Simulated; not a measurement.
Density of states of a sheet of TiTe (4 atoms in the cell).

```xyz
4
Lattice="4.7891 0.0000 0.0000 0.0000 4.7891 0.0000 0.0000 0.0000 16.8580" Properties=species:S:1:pos:R:3 pbc="T T T"
Ti     2.3945     0.0000     9.8580
Ti     0.0000     2.3945     7.0000
Te     0.0000     0.0000     8.4290
Te     2.3945     2.3945     8.4290
```

Computed with PBE (plane waves, PAW).

SCF settings: basis.ecutwfc = 420 eV; kpoints.mp_grid.grid = 5 5 1; hamiltonian.xc = pbe; hamiltonian.pseudopotentials = {kind: paw} (the program's default PAW files); scf.occupations.method = fermi_dirac; scf.occupations.width = 0.1 eV. Keys of the DOS step: output.dos.nscf_kmesh.grid = 8 8 1; output.dos.method = {smearing: {sigma: 0.1}} eV.

The starting cell was generated: these elements placed on a structure prototype, without a prior relaxation; it need not be a known phase or ordering of this composition. Spin-orbit coupling is off. Spin polarisation is off, so a magnetic state, if there is one, cannot be reached.

Total DOS (both spins), as means of the tabulated values in each energy bin; the zero is the program's Fermi level or highest filled level, and the curve is cut to this window:

```
E (eV) | states/eV/cell
    -7.80 |  0.00
    -7.40 |  0.00
    -7.00 |  0.00
    -6.60 |  0.00
    -6.20 |  0.12
    -5.80 | ## 1.31
    -5.40 | ### 1.87
    -5.00 | #### 2.29
    -4.60 | ##### 3.19
    -4.20 | ### 2.03
    -3.80 | ##### 3.39
    -3.40 | ##### 3.23
    -3.00 | ######## 4.76
    -2.60 | ## 1.06
    -2.20 | ## 1.14
    -1.80 | ### 1.87
    -1.40 | ### 2.18
    -1.00 | ## 1.57
    -0.60 |  0.02
    -0.20 | ############### 9.17
     0.20 | ############################## 19.0
     0.60 | ######### 5.86
     1.00 | ########## 6.51
```

Around zero the curve holds about 17 states/eV/cell.

Keys are those of the program.
